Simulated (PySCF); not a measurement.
Gas-phase reaction: 3 HI + C4H10 (isobutane) ⇌ 3 CH3I + CH4

Computed with PySCF (xtb for GFN2) and rigid-rotor harmonic-oscillator thermochemistry at 1 bar. † marks an energy on the PBE0/def2-TZVP geometry and frequencies; other levels use their own. MP2 freezes the core. All species are closed-shell singlets. I: scalar-relativistic def2 core potential, no spin-orbit coupling. MP2 isn't extrapolated to the basis-set limit.

MP2/def2-TZVPP† gives ΔH°(298 K) = 24 kJ.

**Question.** What do BLYP/def2-TZVP†, GFN2-xTB, PBE0/def2-SVP† give?

**Answer.** BLYP/def2-TZVP†: 3 kJ; GFN2-xTB: 139 kJ; PBE0/def2-SVP†: 60 kJ. For scale, ΔH°(298 K) is 24 kJ at this level, 33 kJ at ωB97M-V/def2-TZVP†, and runs from 3 to 139 kJ over the 16 levels computed.
